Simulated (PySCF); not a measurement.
Gas-phase reaction: Ge₂H₆ + 2 CH₃ = 2 GeH₄ + C₂H₄

Energies from PySCF, thermal terms from the rigid-rotor harmonic-oscillator model, ideal gas at 1 bar. † marks an energy on the PBE0/def2-TZVP geometry and frequencies; other levels use their own. CCSD(T) freezes the core. 6-31G* has spherical d functions here. Open shells (unrestricted): CH₃ (multiplicity 2); the rest are closed-shell singlets. B3LYP is the form with VWN-RPA correlation. Ge: all electrons, no relativistic terms. CCSD(T) isn't extrapolated to the basis-set limit; its ΔH°(298 K) is -228.6 kJ in def2-SVP and -218.1 kJ in def2-TZVPP. The harmonic model lacks anharmonicity and excited electronic states, which grow with temperature; levels with a mode under 35 cm⁻¹ are left out. Internal rotation in Ge₂H₆ is treated as a harmonic vibration of one conformer, which makes the entropy rough.

ΔH° and ΔS° at 298 K: B3LYP/def2-TZVP† -215 kJ, -36 J/K; BLYP/def2-TZVP† -223 kJ, -36 J/K; CCSD(T)/def2-SVP† -229 kJ, -36 J/K; HF/6-31G* -110 kJ, -41 J/K; M06-2X/def2-TZVP† -222 kJ, -36 J/K.

Q: With the heat capacities included, give log10 K (1 bar) at 500, 600, 800, 1000, 2000 K from B3LYP/def2-TZVP†, BLYP/def2-TZVP†, CCSD(T)/def2-SVP†, HF/6-31G*, M06-2X/def2-TZVP†.

A: 
| T (K) | B3LYP/def2-TZVP† | BLYP/def2-TZVP† | CCSD(T)/def2-SVP† | HF/6-31G* | M06-2X/def2-TZVP† |
|---|---|---|---|---|---|
| 500 | 20.4 | 21.2 | 21.9 | 9.1 | 21.2 |
| 600 | 16.6 | 17.3 | 17.8 | 7.1 | 17.2 |
| 800 | 11.7 | 12.2 | 12.6 | 4.5 | 12.2 |
| 1000 | 8.8 | 9.2 | 9.5 | 2.9 | 9.2 |
| 2000 | 2.9 | 3.1 | 3.3 | -0.3 | 3.1 |
